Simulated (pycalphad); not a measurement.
An equivalent pycalphad script:

```python
from pycalphad import Database, equilibrium, calculate, variables as v
import numpy as np
db = Database('COST507.tdb')
comps = ['NI', 'CU', 'VA']
phases = ['FCC_A1', 'LIQUID']
eq = equilibrium(db, comps, phases, {v.X('CU'): 0.0368, v.T: np.arange(1900, 499, -50), v.P: 101325, v.N: 1}, output=['HM', 'SM'])
```

Computed with pycalphad from the COST 507 light-alloy database (1999), at 1 atm. These are 1990s assessments: newer ones move some temperatures and phases. Amounts are mole fractions of atoms. Diffusion is slow at the low end, where real alloys seldom reach equilibrium.

Results at three of the temperatures:

```
T = 1650.00 K, P = 101325 Pa, N = 1 mol of atoms
G = -95662 J/mol, H = 44575 J/mol, S = 84.99 J/(mol K)  (SER reference)
chemical potentials (J/mol): Ni -94498, Cu -126128
phase             fraction      x(Ni)      x(Cu)
FCC_A1              1.0000     0.9632     0.0368
```

```
T = 1500.00 K, P = 101325 Pa, N = 1 mol of atoms
G = -83176 J/mol, H = 39005 J/mol, S = 81.45 J/(mol K)  (SER reference)
chemical potentials (J/mol): Ni -82130, Cu -110569
phase             fraction      x(Ni)      x(Cu)
FCC_A1              1.0000     0.9632     0.0368
```

```
T = 1350.00 K, P = 101325 Pa, N = 1 mol of atoms
G = -71237 J/mol, H = 33646 J/mol, S = 77.69 J/(mol K)  (SER reference)
chemical potentials (J/mol): Ni -70311, Cu -95469
phase             fraction      x(Ni)      x(Cu)
FCC_A1              1.0000     0.9632     0.0368
```

Changes of the phase set, refined by bisection:

```csv
T (°C),phases above,phases below
1444.1,LIQUID,FCC_A1 + LIQUID
1441.1,FCC_A1 + LIQUID,FCC_A1
```

FCC_A1 is fcc.
